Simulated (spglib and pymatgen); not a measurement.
# Li$_{5}$CrCl$_{8}$: one structure

Space group Cmmm (No. 65); a = 7.2069 Å, b = 10.1161 Å, c = 7.2047 Å, α = β = γ = 90.00°

```tsv
atom	site	symmetry	x	y	z
Li	8m	..2	0.2500	0.2500	0.2338
Li	2b	mmm	0.0000	0.5000	0.0000
Cr	2c	mmm	0.0000	0.5000	0.5000
Cl	8o	.m.	0.2694	0.0000	0.2681
Cl	4j	m2m	0.5000	0.2334	0.5000
Cl	4i	m2m	0.0000	0.2520	0.0000
```

Question: Which reflections appear in the electron diffraction pattern down [101]?

Answer: one of each Friedel pair, out to 0.79 1/Å (kinematic intensities, thin crystal, no double diffraction; above 0.5 % of the strongest):

| hkl | g (1/Å) | d (Å) | I (%) |
|---|---|---|---|
| 1 1 -1 | 0.220 | 4.551 | 2.0 |
| 1 -1 -1 | 0.220 | 4.551 | 2.0 |
| 2 0 -2 | 0.393 | 2.548 | 100 |
| 040 | 0.395 | 2.529 | 100 |
| 1 5 -1 | 0.532 | 1.880 | 2.0 |
| 1 -5 -1 | 0.532 | 1.880 | 2.0 |
| 2 4 -2 | 0.557 | 1.795 | 47 |
| 2 -4 -2 | 0.557 | 1.795 | 47 |
| 3 1 -3 | 0.597 | 1.675 | 1.2 |
| 3 -1 -3 | 0.597 | 1.675 | 1.2 |
| 3 5 -3 | 0.769 | 1.301 | 1.3 |
| 3 -5 -3 | 0.769 | 1.301 | 1.3 |
| 4 0 -4 | 0.785 | 1.274 | 17 |
| 080 | 0.791 | 1.265 | 17 |

Coordinates from mp-23361 of the Materials Project (computed, not measured). (spglib and pymatgen; tolerance 0.01 Å.)
